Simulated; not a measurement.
The gradient vanishes at this geometry of [silole]+ (point group Cs).

```xyz
11

C     -1.0814     0.7721    -0.3818
C      0.2703     1.2425    -0.4769
Si     1.3053    -0.0364     0.4758
C     -0.0165    -1.3533     0.1137
C     -1.2356    -0.6187    -0.0666
H     -1.9085     1.4564    -0.1962
H      0.6127     2.0125    -1.1587
H      1.6259     0.2487     1.8854
H      2.4806    -0.3604    -0.3861
H      0.1257    -2.3929    -0.1584
H     -2.1786    -0.9706     0.3498
```
Charge +1, spin multiplicity 4.

Task: Is this stationary point a minimum or a saddle point for B3LYP (VWN5)/def2-TZVP, unrestricted as run? Give the evidence from the Hessian.

Result: Minimum. Vibrational wavenumbers (cm⁻¹): 185, 229, 366, 382, 430, 476 (the lowest ones). At this level the state lies 80.4 kcal/mol above the end found at multiplicity 2. At this point <S²> = 3.76.
